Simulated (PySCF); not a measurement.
Gas-phase reaction: ZrO2 + 3 ZrCl4 + H2 + 2 OH ⇌ 4 ZrCl3OH

Method: PySCF energies plus ideal-gas RRHO corrections (1 bar). † marks an energy on the PBE0/def2-TZVP geometry and frequencies; other levels use their own. MP2 and CCSD(T) freeze the core. Open shells (unrestricted): OH (multiplicity 2); the rest are closed-shell singlets. Spin-orbit splitting is ignored; it lowers the true energy and changes the entropy of OH. B3LYP is the form with VWN-RPA correlation. Zr: scalar-relativistic def2 core potential, no spin-orbit coupling. ZrCl3OH: computed as isolated molecules; such fragments, hydroxides, amides, oligomers or adducts are transient or little studied in the gas. MP2 isn't extrapolated to the basis-set limit. CCSD(T) isn't extrapolated to the basis-set limit. Warning, large T1 diagnostic: ZrO2 (CCSD(T)/def2-TZVPP†).

| level | ΔH°(298 K), kJ |
|---|---|
| B3LYP/def2-TZVP† | -1171 |
| CCSD(T)/def2-TZVPP† | ? |
| HF/def2-TZVP† | ? |
| M06-2X/def2-TZVP† | -1239 |
| MP2/def2-SVP† | -1214 |
| PBE0/def2-SVP† | -1253 |
| PBE0/def2-TZVP | -1190 |
| LDA/def2-TZVP† | ? |
| ωB97M-V/def2-TZVP† | ? |

### Question
What belongs in the gaps?

### Answer

- CCSD(T)/def2-TZVPP†, ΔH°(298 K), kJ: -1202
- HF/def2-TZVP†, ΔH°(298 K), kJ: -1126
- LDA/def2-TZVP†, ΔH°(298 K), kJ: -1358
- ωB97M-V/def2-TZVP†, ΔH°(298 K), kJ: -1238
